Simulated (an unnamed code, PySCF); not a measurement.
H5Ge2 (SMILES [GeH2][GeH3]), doublet, at a GFN2-xTB geometry. Base run: PySCF with PBE0/STO-3G.

The PySCF input:
```python
from pyscf import gto, scf, dft

mol = gto.M(
    atom='''
Ge    1.232585    0.096376    0.187763
Ge   -1.174167   -0.066614   -0.130677
H     1.747380    0.692602   -1.162668
H     1.749299   -1.355672   -0.074980
H    -1.894117   -0.700568    1.033989
H    -1.845209    1.275528   -0.288679
H    -1.626730   -0.864300   -1.334420
''',
    basis='sto-3g',
    charge=0,
    spin=1,
    verbose=4,
)

mf = dft.UKS(mol)
mf.xc = 'pbe0'
mf.kernel()
```

The same geometry, method and basis name were run in the unnamed code and PySCF, at each program's defaults and at the settings that a row names. The base is PySCF at its defaults. Differences at the defaults can come from grids, fitting, cores and function types together.

| code and settings | ΔE vs base (mEh) | basis functions | E (Eh) | SCF cycles | dipole (D) |
|---|---|---|---|---|---|
| PySCF, defaults (exact integrals, its default grid, spherical functions) | 0.000 | 41 | -4108.63566 | 13 | 0.66 |
| unnamed code, defaults (factorised integrals, its default grid, spherical functions) | 0.004 | 41 | -4108.63565 | - | - |
| PySCF, density fitting with def2-universal-jkfit | -3.222 | 41 | -4108.63888 | 13 | 0.66 |
| PySCF, fine grid | 0.003 | 41 | -4108.63565 | 13 | 0.66 |
| unnamed code, high accuracy | 0.001 | 41 | -4108.63566 | - | - |

Open shells are given as the SCF converged; they aren't shown to be the lowest states, and a large step between rows can be another state.
